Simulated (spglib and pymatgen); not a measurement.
**Zn₁₁Ir₂: one structure**

This cell was written in a non-standard basis with a shifted origin.

```cif
data_Ir4Zn22
_chemical_formula_sum 'Ir4 Zn22'
_space_group_name_H-M_alt 'P 1'
_space_group_IT_number 1
_cell_length_a 12.77141
_cell_length_b 14.97580
_cell_length_c 9.03075
_cell_angle_alpha 25.239
_cell_angle_beta 135.000
_cell_angle_gamma 148.518
loop_
_space_group_symop_operation_xyz
  'x, y, z'
loop_
_atom_site_label
_atom_site_type_symbol
_atom_site_fract_x
_atom_site_fract_y
_atom_site_fract_z
_atom_site_occupancy
Ir1 Ir 0.16222 0.03738 0.88864 1
Ir2 Ir 0.85494 0.73010 0.54228 1
Ir3 Ir 0.50858 0.03738 0.58136 1
Ir4 Ir 0.50858 0.73010 0.54228 1
Zn1 Zn 0.50858 0.17214 0.10024 1
Zn2 Zn 0.72018 0.59534 0.88864 1
Zn3 Zn 0.85944 0.00134 0.62190 1
Zn4 Zn 0.89098 0.76614 0.23950 1
Zn5 Zn 0.15192 0.67042 0.60196 1
Zn6 Zn 0.50858 0.59534 0.46544 1
Zn7 Zn 0.77532 0.29962 0.97276 1
Zn8 Zn 0.24184 0.76614 0.23950 1
Zn9 Zn 0.50858 0.38374 0.24530 1
Zn10 Zn 0.29698 0.17214 0.10024 1
Zn11 Zn 0.50858 0.38374 0.53198 1
Zn12 Zn 0.15772 0.76614 0.77298 1
Zn13 Zn 0.86524 0.38374 0.24530 1
Zn14 Zn 0.86524 0.09706 0.17532 1
Zn15 Zn 0.50858 0.00134 0.92018 1
Zn16 Zn 0.50858 0.76614 0.77298 1
Zn17 Zn 0.15192 0.38374 0.53198 1
Zn18 Zn 0.12618 0.00134 0.62190 1
Zn19 Zn 0.15772 0.29962 0.97276 1
Zn20 Zn 0.77532 0.00134 0.92018 1
Zn21 Zn 0.85944 0.46786 0.42212 1
Zn22 Zn 0.24184 0.46786 0.18692 1
```

Q: Reduce this cell to its standard setting and name the space group.

A: Cubic, point group -43m, Pearson symbol cI52; the primitive cell holds 26 atoms. Sites, in one of the equivalent choices of origin:

Space group I-43m (No. 217); a = b = c = 9.0307 Å, α = β = γ = 90.00°

```json
[
 {"atom": "Zn", "site": "24g", "symmetry": "..m", "x": "0.0421", "y": "0.3088", "z": "0.3088"},
 {"atom": "Zn", "site": "8c", "symmetry": ".3m", "x": "0.1058", "y": "0.1058", "z": "0.1058"},
 {"atom": "Zn", "site": "12e", "symmetry": "2.mm", "x": "0.0000", "y": "0.0000", "z": "0.3567"},
 {"atom": "Ir", "site": "8c", "symmetry": ".3m", "x": "0.3268", "y": "0.3268", "z": "0.3268"}
]
```

Coordinates from mp-30747 of the Materials Project (computed, not measured). By spglib and pymatgen, symprec 0.01 Å.
